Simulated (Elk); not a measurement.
# Short convergence ladders for As (R-3m, 2 atoms in the cell)

```
As
1.0
    3.69877    -1.88940     0.00000
    3.69877     1.88940     0.00000
    2.73362     0.00000     3.12698
As
2
Direct
  0.23172   0.23172   0.23172
  0.77300   0.77300   0.77300
```

Base method: PBE, all-electron FP-LAPW, Elk's shipped species files, APW+lo basis with extra local orbitals (Elk).

Base settings: xctype = 20; rgkmax = 7.5; stype = 3; swidth = 0.00367493 Ha; ngridk = 4 4 4; gmaxvr = 14 1/bohr; nxlo = 2; lorbcnd = true; rmtscf = 0.94; lmaxi = 3.

**The setting gmaxvr**

The mesh stays at the base's, so the ladder's end is converged at best in this setting alone.

```tsv
gmaxvr	free energy less the last step's (meV/atom)
8 1/bohr	1.65
10 1/bohr	1.41
12 1/bohr	1.13
14 1/bohr	0.92
16 1/bohr	0.72
20 1/bohr	0.39
24 1/bohr	0.00
```

State of the free energy at the end of the ladder: still drifting one way, by 0.72 meV/atom over the last two steps, so the last step is no safe reference.

**The setting lmaxo**

The mesh stays at the base's, so the ladder's end is converged at best in this setting alone.

```csv
lmaxo,free energy less the last step's (meV/atom)
3,27.69
4,3.23
5,1.08
7,-0.06
8,0.00
```

Coarsest lmaxo that holds the free energy within 2 meV/atom of the last step, with all finer ones: 5; the step before is off by 3.2 meV/atom.

On the base run: the starting cell has typed, rounded lattice constants, without a prior relaxation at this level. Its lattice was rescaled by up to half a per cent. One atom was moved a little off its site on purpose. Values depend on the basis (sphere radii, cutoffs, local orbitals), which need not be converged. Without a gap this mesh is coarse (it stands for a supercell whose shortest vector is 15 Å).
